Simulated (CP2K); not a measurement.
**Worked example: self-consistent single point of TaGe₂ (P1, 3 atoms in the cell) in CP2K**

Computed with PBEsol, GPW, DZVP-MOLOPT-SR-GTH basis, GTH-PBE potentials (GTH_POTENTIALS) run with CP2K 2026.2.

Input as run:

```
&GLOBAL
  PROJECT tage2
  RUN_TYPE ENERGY_FORCE
  PRINT_LEVEL MEDIUM
&END GLOBAL
&FORCE_EVAL
  METHOD Quickstep
  STRESS_TENSOR ANALYTICAL
  &DFT
    BASIS_SET_FILE_NAME BASIS_MOLOPT
    POTENTIAL_FILE_NAME GTH_POTENTIALS
    &QS
      METHOD GPW
      EPS_DEFAULT 1E-10
    &END QS
    &MGRID
      CUTOFF 500
      REL_CUTOFF 50
      NGRIDS 5
    &END MGRID
    &SCF
      SCF_GUESS ATOMIC
      EPS_SCF 1E-6
      MAX_SCF 100
      ADDED_MOS 5
      &DIAGONALIZATION
        ALGORITHM STANDARD
      &END DIAGONALIZATION
      &MIXING
        METHOD BROYDEN_MIXING
        ALPHA 0.2
        NBUFFER 8
      &END MIXING
      &SMEAR ON
        METHOD MARZARI_VANDERBILT
        SIGMA [eV] 0.272
      &END SMEAR
    &END SCF
    &KPOINTS
      SCHEME MONKHORST-PACK 7 7 9
    &END KPOINTS
    &XC
      &XC_FUNCTIONAL
        &PBE
          PARAMETRIZATION PBESOL
        &END PBE
      &END XC_FUNCTIONAL
    &END XC
    &PRINT
      &MO
        EIGENVALUES T
        OCCUPATION_NUMBERS T
        NDIGITS 8
        FILENAME mo
        &EACH
          QS_SCF 0
        &END EACH
        ADD_LAST NUMERIC
      &END MO
      &MULLIKEN ON
      &END MULLIKEN
    &END PRINT
  &END DFT
  &SUBSYS
    &CELL
      A 4.73749600 0.00000000 0.00000000
      B 2.36592100 4.10442300 0.00000000
      C -3.55170900 -2.05221100 2.37016100
      PERIODIC XYZ
    &END CELL
    &COORD
      Ta      -0.00111067    -0.00211173    -0.00901846
      Ge       2.39906540     1.40861130     0.00887625
      Ge       4.70546227     2.69792343     0.00014221
    &END COORD
    &KIND Ta
      BASIS_SET DZVP-MOLOPT-SR-GTH-q13
      POTENTIAL GTH-PBE-q13
    &END KIND
    &KIND Ge
      BASIS_SET DZVP-MOLOPT-SR-GTH-q4
      POTENTIAL GTH-PBE-q4
    &END KIND
  &END SUBSYS
  &PRINT
    &FORCES ON
    &END FORCES
    &STRESS_TENSOR ON
    &END STRESS_TENSOR
  &END PRINT
&END FORCE_EVAL
```

The program printed (abridged):

```
 GLOBAL| Method name                                                        CP2K
 GLOBAL| Project name                                                      tage2
 GLOBAL| Run type                                                   ENERGY_FORCE

 CELL| Volume [angstrom^3]:                                            46.087040
 CELL| Vector a [angstrom]:       4.737     0.000     0.000   |a| =     4.737496
 CELL| Vector b [angstrom]:       2.366     4.104     0.000   |b| =     4.737496
 CELL| Vector c [angstrom]:      -3.552    -2.052     2.370   |c| =     4.737496
 CELL| Angle (b,c), alpha [degree]:                                   138.564535
 CELL| Angle (a,c), beta  [degree]:                                   138.564546
 CELL| Angle (a,b), gamma [degree]:                                    60.039473
 CELL| Numerically orthorhombic:                                              NO
 CELL| Periodicity                                                           XYZ

 DFT| Spin restricted Kohn-Sham (RKS) calculation                            RKS
 DFT| Multiplicity                                                             2
 DFT| Number of spin states                                                    1
 DFT| Charge                                                                   0
 DFT| XC density smoothing                                                  NONE
 DFT| XC derivatives                                                          PW

 QS| Method:                                                                 GPW
 QS| Density plane wave grid type                        NON-SPHERICAL FULLSPACE
 QS| Number of grid levels:                                                    5
 QS| Density cutoff [a.u.]:                                                250.0
 QS| Multi grid cutoff [a.u.]: 1) grid level                               250.0
   [... lines left out ...]
 BRILLOUIN| Wavefunction type                                            COMPLEX
 BRILLOUIN| List of Kpoints [2 Pi/Bohr]                                      221
 BRILLOUIN| Number           Weight            X              Y              Z
 BRILLOUIN|     1           0.00454       -0.42857       -0.42857       -0.44444
 BRILLOUIN|     2           0.00454       -0.42857       -0.42857       -0.33333
 BRILLOUIN|     3           0.00454       -0.42857       -0.42857       -0.22222
   [... 218 lines left out ...]
 *******************************************************************************

 Extrapolation method: initial_guess

 Re-scaling the density matrix to get the right number of electrons
                  # Electrons              Trace(P)               Scaling factor
                           21                21.000                        1.000

 Number of electrons:                                                         21
 Number of occupied orbitals:                                                 11
 Number of molecular orbitals:                                                16

 Number of orbital functions:                                                 52
 Number of independent orbital functions:                                     52
 SCF WAVEFUNCTION OPTIMIZATION

  Step     Update method      Time    Convergence         Total energy    Change
     1 NoMix/Diag. 0.20E+00      -     1.85106178       -66.7974813866 -6.68E+01
     2 Broy./Diag. 0.20E+00      -     0.01523108       -66.6205054823  1.77E-01
     3 Broy./Diag. 0.20E+00      -     0.03249652       -66.2324405780  3.88E-01
     4 Broy./Diag. 0.20E+00      -     0.01470381       -66.0164151929  2.16E-01
     5 Broy./Diag. 0.20E+00      -     0.00115043       -66.0237343933 -7.32E-03
     6 Broy./Diag. 0.20E+00      -     0.00214358       -66.0150534958  8.68E-03
     7 Broy./Diag. 0.20E+00      -     0.00033842       -66.0175126471 -2.46E-03
     8 Broy./Diag. 0.20E+00      -     0.00018883       -66.0192615399 -1.75E-03
     9 Broy./Diag. 0.20E+00      -     0.00000436       -66.0198382893 -5.77E-04
    10 Broy./Diag. 0.20E+00      -     0.00000829       -66.0197918229  4.65E-05
    11 Broy./Diag. 0.20E+00      -     0.00000259       -66.0197835130  8.31E-06
    12 Broy./Diag. 0.20E+00      -     0.00000077       -66.0197794922  4.02E-06
  *** SCF run converged in    12 steps ***

  Electronic density on regular grids:        -21.0000000001       -0.0000000001
  Core density on regular grids:               20.9999999958       -0.0000000042
  Total charge density on r-space grids:       -0.0000000043
  Total charge density g-space grids:          -0.0000000043

  Overlap energy of the core charge distribution:               0.00000000286242
  Self energy of the core charge distribution:               -103.39676441920665
  Core Hamiltonian energy:                                     22.79618133649809
  Hartree energy:                                              23.85973004678376
  Exchange-correlation energy:                                 -9.27917554028247
  Smearing free energy correction:                              0.00024908097318
  Fermi energy:                                                 0.38878893914596

  Total energy:                                               -66.01977949217931

                     Mulliken Population Analysis

 #  Atom  Element  Kind  Atomic population                           Net charge
       1     Ta       1         12.245681                              0.754319
       2     Ge       2          4.378797                             -0.378797
       3     Ge       2          4.375522                             -0.375522
 # Total charge                             21.000000                  0.000000

 ENERGY| Total FORCE_EVAL ( QS ) energy [hartree]            -66.019777421216048

 FORCES| Atomic forces [hartree/bohr]
 FORCES|   Atom     x               y               z               |f|
 FORCES|      1  3.27502909E-04  7.57510965E-04  3.23180278E-03   3.33551049E-03
 FORCES|      2 -6.76279606E-03 -8.00452702E-03 -2.10901090E-03   1.06890500E-02
 FORCES|      3  6.43546126E-03  7.24711588E-03 -1.12276201E-03   9.75686655E-03
 FORCES| Sum     1.68113688E-07  9.98254991E-08  2.98686317E-08
 FORCES| Total atomic force                                       1.97786445E-07

 STRESS| Analytical stress tensor [bar]
 STRESS|                        x                   y                   z
 STRESS|      x        1.49589977251E+05   3.99717126863E+04   2.97894127005E+03
 STRESS|      y        3.99717126863E+04   1.10187346994E+05   1.86296965971E+03
 STRESS|      z        2.97894127005E+03   1.86296965971E+03   9.51677450634E+04
 STRESS| 1/3 Trace                                             1.18315023103E+05
```

The run converged in 12 iterations.

The starting cell was generated: these elements placed on a structure prototype, without a prior relaxation; it need not be a known phase or ordering of this composition. Its atoms were displaced at random from the sites of space group no. 139. Spin polarisation is off. Values carry the incompleteness of an atom-centred basis. The potentials were made for another functional than the one used. With a pressure of about 12 GPa the cell is away from its equilibrium volume at this level.

Cost on one core of a shared machine: roughly 2 min.
